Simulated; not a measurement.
Worked example: self-consistent single point of a (001) slab of SiNi (cut from a parent of space group no. 62; 8 atoms in the cell) in the unnamed code.

Method of the run: PBE, PAW files (plane waves; the unnamed code).

The change in words: vacuum of 4 angstrom (first run: 12 Å). Reference geometry:
```
CELL_PARAMETERS angstrom
      3.32130     0.00000     0.00000
      0.00000     5.14154     0.00000
      0.00000     0.00000    16.65270
ATOMIC_POSITIONS crystal
  Si 0.73537 0.81944 0.53039
  Si 0.25542 0.17288 0.47395
  Si 0.23350 0.66338 0.35556
  Si 0.74259 0.31783 0.64301
  Ni 0.27286 0.50948 0.56056
  Ni 0.74715 0.49719 0.43585
  Ni 0.74193 0.00609 0.39478
  Ni 0.27119 0.01372 0.60590
```

Reference input (self-consistent single point, DFT, PBE, plane waves, PAW files): kpoints.mp_grid.grid = 10 7 1; hamiltonian.xc = pbe; hamiltonian.pseudopotentials = {kind: paw} (the program's default PAW files); scf.occupations.method = cold; scf.occupations.width = 0.272 eV. This run's input differs from it in these lines:

Input for the unnamed code:
```diff
@@ -4,12 +4,12 @@
     - [0.000000, 5.141540, 0.000000]
-    - [0.000000, 0.000000, 16.652700]
+    - [0.000000, 0.000000, 8.786735]
   atoms:
-    - { symbol: Si, position: [0.735367, 0.819436, 0.530387] }
-    - { symbol: Si, position: [0.255418, 0.172884, 0.473952] }
-    - { symbol: Si, position: [0.233500, 0.663379, 0.355561] }
-    - { symbol: Si, position: [0.742586, 0.317825, 0.643006] }
-    - { symbol: Ni, position: [0.272856, 0.509478, 0.560564] }
-    - { symbol: Ni, position: [0.747154, 0.497189, 0.435855] }
-    - { symbol: Ni, position: [0.741933, 1.006093, 0.394780] }
-    - { symbol: Ni, position: [0.271186, 0.013716, 0.605902] }
+    - { symbol: Si, position: [0.735367, 0.819436, 0.558948] }
+    - { symbol: Si, position: [0.255418, 0.172884, 0.451992] }
+    - { symbol: Si, position: [0.233500, 0.663379, 0.227616] }
+    - { symbol: Si, position: [0.742586, 0.317825, 0.772384] }
+    - { symbol: Ni, position: [0.272856, 0.509478, 0.616139] }
+    - { symbol: Ni, position: [0.747154, 0.497189, 0.379790] }
+    - { symbol: Ni, position: [0.741933, 0.006093, 0.301944] }
+    - { symbol: Ni, position: [0.271186, 0.013716, 0.702064] }
 kpoints:
```

Output, abridged:

```
SCF iter   1: F=—  HF=-25907.172711 eV  |F-HF|=—  |Δ(HF+E_count)|=         —  Δρ=1.33e-1  dr2=3.85e1  ethr=3.10e-3  ⟨swp⟩=8.3  Hψ=8215  notcnv=0
all-band conjugate gradients solve this SCF's bands
preconditioner: auto → LDOS
SCF iter   2: F=—  HF=-25910.507215 eV  |F-HF|=—  |Δ(HF+E_count)|=    3.33e0  S|Δr|=    0.00e0  Δρ=3.09e-1  dr2=1.19e2  ethr=3.10e-3  ⟨swp⟩=4.1  Hψ=5093  notcnv=0  defer=65  recentre
   [... lines left out ...]
SCF iter  11: F=—  HF=-25901.801973 eV  |F-HF|=—  |Δ(HF+E_count)|=   1.86e-7  S|Δr|=    0.00e0  Δρ=2.29e-5  dr2=5.96e-7  ethr=1.32e-8  ⟨swp⟩=1.5  Hψ=1898  notcnv=0  defer=57
SCF iter  12: F=—  HF=-25901.801973 eV  |F-HF|=—  |Δ(HF+E_count)|=   1.06e-7  S|Δr|=    0.00e0  Δρ=1.62e-5  dr2=2.74e-7  ethr=1.14e-10  ⟨swp⟩=14.4  Hψ=9821  notcnv=0
SCF iter  13: F=-25901.801973 eV  HF=-25901.801973 eV  |F-HF|=2.54e-8  |Δ(HF+E_count)|=  9.31e-10  S|Δr|=    0.00e0  Δρ=6.75e-6  dr2=5.55e-8  ethr=1.14e-10  ⟨swp⟩=3.3  Hψ=7109  notcnv=0
SCF 1 converged in 13 iterations: F = -25901.801973 eV  dr2 = 5.55e-8
Stability not checked (fill_not_monotonic)
Free energy (F): -25901.801973 eV
Internal energy: -25901.819655 eV  (E = F + TS)
E sigma→0 (E₀):  -25901.807867 eV
Entropy (-TS):   0.017682 eV (2.210 meV/atom)
Fermi energy:    7.835938 eV
--- Forces (eV/Å), atoms counted from 1 ---
  atom   1  Si     0.97278686    -0.09471075    -0.16253437
  atom   2  Si    -0.35088453     0.42930652    -0.54409321
  atom   3  Si     0.26415150     0.47174972     0.64359336
  atom   4  Si     0.44167845     0.05952783    -0.55941206
   [... lines left out ...]
  atom   8  Ni    -0.76789845     0.30053873    -0.28312825
--- Stress (GPa, compression-positive) ---
       -2.408831       0.077735      -1.405744
        0.077734      -3.351215       0.874483
       -1.405744       0.874483      -5.329705
  P = ⅓ Tr σ = -3.6966 GPa (-36.966 kbar)
  The stress holds the Pulay correction. Without it, at fixed plane waves, as pw.x and ABINIT print it: P = -3.7233 GPa
```

The run converged in 13 iterations. Against the reference run the free energy falls by 11.7 meV/atom and the largest force hardly changes (1.122 to 1.131 eV/Å).

The starting cell comes from a database of computed structures (which also holds hypothetical and non-ambient phases and stackings), without a prior relaxation at this level. The slab is cut from that crystal, and its faces are unrelaxed. Its atoms were displaced at random. Spin polarisation is off. Forces in this geometry exceed 1 eV/Å.
